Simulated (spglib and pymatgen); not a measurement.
```cif
data_Cl24K8Ru4
_chemical_formula_sum 'K8 Ru4 Cl24'
_space_group_name_H-M_alt 'Fm-3m'
_space_group_IT_number 225
_space_group_name_Hall '-F 4 2 3'
_cell_length_a 9.74412
_cell_length_b 9.74412
_cell_length_c 9.74412
_cell_angle_alpha 90.000
_cell_angle_beta 90.000
_cell_angle_gamma 90.000
loop_
_atom_site_label
_atom_site_type_symbol
_atom_site_symmetry_multiplicity
_atom_site_Wyckoff_symbol
_atom_site_fract_x
_atom_site_fract_y
_atom_site_fract_z
_atom_site_occupancy
K1 K 8 c 0.25000 0.25000 0.25000 1
Ru1 Ru 4 a 0.00000 0.00000 0.00000 1
Cl1 Cl 24 e 0.00000 0.00000 0.23938 1
```

Problem. Do the factor-group analysis of the Γ-point phonons.

Solution. Point group m-3m, 9 atoms in the primitive cell, 27 modes. Γ = A1g + Eg + T1g + 2T2g + 4T1u + T2u. Acoustic: T1u. IR active: 3T1u. Raman active: A1g + Eg + 2T2g. Silent: T1g + T2u. (Labels as in phonopy's character tables, standard setting.)

The structure is the DFT-relaxed one (GGA, GGA+U or r2SCAN) of Materials Project entry mp-23471. Worked out with spglib and pymatgen to 0.01 Å.
